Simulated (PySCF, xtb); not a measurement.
C₂Br₂ClF, SMILES BrC(=C(F)Cl)Br.

Harmonic wavenumbers (cm⁻¹) from xtb 6.7.1 with GFN2-xTB at its own minimum, in rising order: 99, 107, 146, 247, 271, 318, 424, 425, 719, 809, 1079, 1617.

Problem. What does PySCF with PBE-D3(BJ)/def2-SVP give at its own minimum? (An estimate is asked for; the answer gives what the named calculation found.)

Solution. 101, 135, 167, 273, 275, 349, 458, 521, 775, 878, 1175, 1633. Paired by order, the mean absolute difference is 40 cm⁻¹ and the zero-point energies are 9.0 and 9.6 kcal/mol.
